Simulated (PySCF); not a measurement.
Gas-phase reaction: InBr + InH3 = HBr + 2 InH

Energies from PySCF, thermal terms from the rigid-rotor harmonic-oscillator model, ideal gas at 1 bar. † marks an energy on the PBE0/def2-TZVP geometry and frequencies. MP2 freezes the core. All species are closed-shell singlets. In: scalar-relativistic def2 core potential, no spin-orbit coupling. Br: all electrons, no relativistic terms. InH3, InH: computed as isolated molecules; such fragments, hydroxides, amides, oligomers or adducts are transient or little studied in the gas. MP2 isn't extrapolated to the basis-set limit.

```
level            ΔH°(298 K), kJ
---------------  --------------
MP2/def2-SVP†                 ?
MP2/def2-TZVPP†             215
PBE/def2-TZVP†                ?
PBE0/def2-QZVP†             213
PBE0/def2-SVP†              207
```

**Question.** What belongs in the gaps?

**Answer.** 
- MP2/def2-SVP†, ΔH°(298 K), kJ: 219
- PBE/def2-TZVP†, ΔH°(298 K), kJ: 203
